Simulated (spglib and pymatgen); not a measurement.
# Sr(NO3)2 in Pa-3

Space group Pa-3 (No. 205); a = b = c = 7.755 Å, α = β = γ = 90.00°

```csv
atom,site,symmetry,x,y,z
Sr,4a,.-3.,0.0000,0.0000,0.0000
N,8c,.3.,0.3420,0.3420,0.3420
O,24d,1,0.2709,0.2806,0.4744
```

Task: Can this crystal be polar, piezoelectric or chiral, and how many independent tensor components has it?

Result: 
```
Property                                                                                Value
------------------------  -------------------------------------------------------------------
Point group                                                                               m-3
Centre of inversion                                                                       yes
Chiral (Sohncke) group                                                                     no
Spontaneous polarisation                                                            forbidden
Dielectric tensor                                       1 independent; non-zero ε11, ε22, ε33
Piezoelectric tensor                                                                 all zero
Elastic tensor            3 independent; non-zero C11, C12, C13, C22, C23, C33, C44, C55, C66
```

(Cartesian frame: a along x, b in the xy plane; Voigt indices.)

Structure: Materials Project mp-4157, relaxed with DFT. Worked out with spglib and pymatgen to 0.01 Å.
